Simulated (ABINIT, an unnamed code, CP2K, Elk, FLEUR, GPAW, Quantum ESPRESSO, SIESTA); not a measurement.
Code comparison for ZnTe (F-43m, 2 atoms in the cell)

Self-consistent single point.

```xyz
2
Lattice="0.0000 3.0358 3.0358 3.0358 0.0000 3.0358 3.0358 3.0358 0.0000" Properties=species:S:1:pos:R:3 pbc="T T T"
Zn     3.0358     3.0358     3.0358
Te     1.5179     1.5179     1.5179
```

All programs got the same cell, k-point mesh and kind of occupations (some realise fixed ones as a very narrow smearing) (in the unnamed code's words: kpoints.mp_grid.grid = 6 6 6; scf.occupations.method = fixed); potentials, basis and cutoffs are each program's usual ones.

```json
[
 {"code": "CP2K", "model": "PBE, GPW, DZVP-MOLOPT-SR-GTH basis, GTH-PBE potentials (GTH_POTENTIALS)", "pressure (GPa)": "3.46", "gap on the mesh (eV)": "1.430", "k-points": "112", "cutoff": "grid 600 Ry"},
 {"code": "Elk", "model": "PBE, all-electron FP-LAPW, Elk's shipped species files, APW+lo basis with extra local orbitals", "pressure (GPa)": "–", "gap on the mesh (eV)": "1.302", "k-points": "22", "cutoff": "rgkmax 7.5"},
 {"code": "GPAW", "model": "PBE, GPAW PAW datasets PBE (gpaw-data 1.0.1)", "pressure (GPa)": "2.38", "gap on the mesh (eV)": "1.334", "k-points": "16", "cutoff": "800 eV"},
 {"code": "Quantum ESPRESSO", "model": "PBE, PseudoDojo standard norm-conserving (PBE) pseudopotentials", "pressure (GPa)": "2.57", "gap on the mesh (eV)": "1.315", "k-points": "16", "cutoff": "85 Ry"},
 {"code": "FLEUR", "model": "PBE, all-electron FLAPW (FLEUR), scalar-relativistic valence", "pressure (GPa)": "–", "gap on the mesh (eV)": "1.327", "k-points": "16", "cutoff": "Kmax 4.4 1/bohr"},
 {"code": "ABINIT", "model": "PBE, PAW (JTH v2.0 PBE PAW)", "pressure (GPa)": "2.73", "gap on the mesh (eV)": "1.347", "k-points": "16", "cutoff": "30 Ha"},
 {"code": "SIESTA", "model": "GGA PBE, numerical atomic orbitals TZP, PseudoDojo PBE standard norm-conserving potentials (rewritten from UPF to PSML)", "pressure (GPa)": "1.65", "gap on the mesh (eV)": "1.592", "k-points": "132", "cutoff": "grid 350 Ry"},
 {"code": "unnamed code", "model": "PBE, PAW files", "pressure (GPa)": "2.56", "gap on the mesh (eV)": "1.316", "k-points": "16", "cutoff": "default"}
]
```

A dash marks a value that a program does not give, or that is left out as unsure.

Gaps are read on the mesh.

The spread over the programs that give each value: pressure within 1.81 GPa; gap on the mesh within 0.290 eV.

The starting cell comes from a database of computed structures (which also holds hypothetical and non-ambient phases and stackings), without a prior relaxation at this level. Its lattice was rescaled by a random factor within 2.5 % of one. On the unnamed code's run: Spin-orbit coupling is off.

Problem. Why do the programs differ, and what cannot be compared?

Solution. Differences of this kind can come from the potentials, where these differ, and from what each basis and cutoff leave unconverged. The valence holds different numbers of electrons (CP2K 18, GPAW 18, Quantum ESPRESSO 36, FLEUR 28, ABINIT 18, SIESTA 36, the unnamed code 28). The zero of total energies and Fermi levels follows the potentials and each program's conventions, so they are not compared here. CP2K and SIESTA use small atom-centred bases, whose incompleteness enters pressures, forces and empty levels differently from a plane-wave cutoff. Elk and FLEUR treat all electrons, but the usual bases taken here (sphere radii, linearisation, local orbitals, empty states) were not tested for convergence, so the values are no reference for the others. The unnamed code's pressure is given at a fixed set of plane waves, as the other plane-wave codes print theirs; with its correction for the finite basis it is 2.62 GPa. The programs reduce the same mesh by symmetry to different extents, which changes the work and not the result. In the gap, SIESTA (by 0.267) lies more than 0.12 eV from the median of the plane-wave programs.

Keys are those of the unnamed code.
